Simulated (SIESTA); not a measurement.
SIESTA 5.4.2, DFT, PBE, numerical atomic orbitals DZP, PseudoDojo PBE standard norm-conserving (rewritten from UPF to PSML): InAs, long cell, atoms displaced (from the phase in space group 216, mp-20305) (As6In6), 12 atoms. Basis and mesh were picked for this test and aren't claimed converged.

```yaml
cell: 4.32, 4.32, 25.91 Å; 60, 60, 60°
distance_to_the_nearest_atom: 2.54 to 2.63 Å
task: scf
k mesh: 4×4×1
PAO.BasisSize: DZP
PAO.EnergyShift: 0.01 Ry
MeshCutoff: 300 Ry
ElectronicTemperature: 300 K
MaxSCFIterations: 200
SCF.DM.Tolerance: 0.0001
Diag.ParallelOverK: true
SolutionMethod: diagon (default)
Diag.Algorithm: Divide-and-Conquer (default)
SCF.H.Tolerance: 0.001 eV (default)
k-points: 11
basis_orbitals: 216
electrons: 168
real_space_mesh: 40×40×240
```

Settings of this run: SCF.Mixer.Method = Broyden, SCF.Mixer.Weight = 0.25, SCF.Mixer.History = 6, SCF.Mix = density, SCF.Mix.First = true; 2 ranks.

```tsv
iteration	FreeEng (eV)	dDmax	dHmax (eV)
1	-28146.397100	1.357276	38.149294
2	-28149.511998	0.991314	1.281353
3	-28154.480053	0.340476	2.548985
4	-28155.528441	0.489130	3.070726
5	-28155.121343	0.288823	4.393219
6	-28154.850611	0.179348	2.053330
7	-28155.136192	0.102957	0.500642
8	-28155.267839	0.088320	0.616953
9	-28155.464983	0.070770	0.381644
10	-28155.831741	0.047597	0.117616
11	-28156.091650	0.042460	0.282471
12	-28156.417605	0.024510	0.838788
13	-28156.389913	0.018238	0.228027
14	-28156.469286	0.013567	0.091481
15	-28156.662303	0.008103	0.116824
16	-28156.718255	0.005331	0.094439
17	-28156.781294	0.005281	0.075952
18	-28156.873953	0.004340	0.080874
19	-28156.806655	0.001173	0.028184
20	-28156.821689	0.000739	0.035315
21	-28156.804507	0.000339	0.016329
22	-28156.811991	0.000193	0.005164
23	-28156.815680	0.000086	0.002903
24	-28156.816881	0.000084	0.003059
25	-28156.816585	0.000040	0.002464
26	-28156.816673	0.000016	0.001209
27	-28156.816686	0.000011	0.000487
```

It converged after 27 SCF iterations.

Problem. Which change of one setting makes this cycle converge in far fewer steps?

Solution. One answer among several that fit: SCF.Mix = Hamiltonian (default) (13 SCF iterations), all else kept. The first change moves the result by: energy equal as printed, forces (largest component) 0.20 meV/Å, pressure under 0.001 GPa. Counts are of single runs.
